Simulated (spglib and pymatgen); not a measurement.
Sr2AlSbO6: one structure

Given:

```cif
data_AlO6SbSr2
_chemical_formula_sum 'Sr2 Al1 Sb1 O6'
_space_group_name_H-M_alt 'P 1'
_space_group_IT_number 1
_cell_length_a 5.55594
_cell_length_b 5.55594
_cell_length_c 5.55594
_cell_angle_alpha 60.000
_cell_angle_beta 60.000
_cell_angle_gamma 60.000
loop_
_space_group_symop_operation_xyz
  'x, y, z'
loop_
_atom_site_label
_atom_site_type_symbol
_atom_site_fract_x
_atom_site_fract_y
_atom_site_fract_z
_atom_site_occupancy
Sr1 Sr 0.25000 0.25000 0.25000 1
Sr2 Sr 0.75000 0.75000 0.75000 1
Al1 Al 0.00000 0.00000 0.00000 1
Sb1 Sb 0.50000 0.50000 0.50000 1
O1 O 0.75392 0.24608 0.24608 1
O2 O 0.24608 0.75392 0.75392 1
O3 O 0.24608 0.75392 0.24608 1
O4 O 0.75392 0.24608 0.75392 1
O5 O 0.24608 0.24608 0.75392 1
O6 O 0.75392 0.75392 0.24608 1
```

Task: Find the space group, the conventional cell and the occupied Wyckoff positions.

Result: Cubic, point group m-3m, Pearson symbol cF40; the primitive cell holds 10 atoms. Sites, in one of the equivalent choices of origin:

Space group Fm-3m (No. 225); a = b = c = 7.857 Å, α = β = γ = 90.00°

```
atom  site  symmetry       x       y       z
----  ----  --------  ------  ------  ------
Sr      8c      -43m  0.2500  0.2500  0.2500
Al      4a      m-3m  0.0000  0.0000  0.0000
Sb      4b      m-3m  0.5000  0.5000  0.5000
O      24e      4m.m  0.0000  0.0000  0.2461
```

The structure is the DFT-relaxed one (GGA, GGA+U or r2SCAN) of Materials Project entry mp-1208835. By spglib and pymatgen, symprec 0.01 Å.
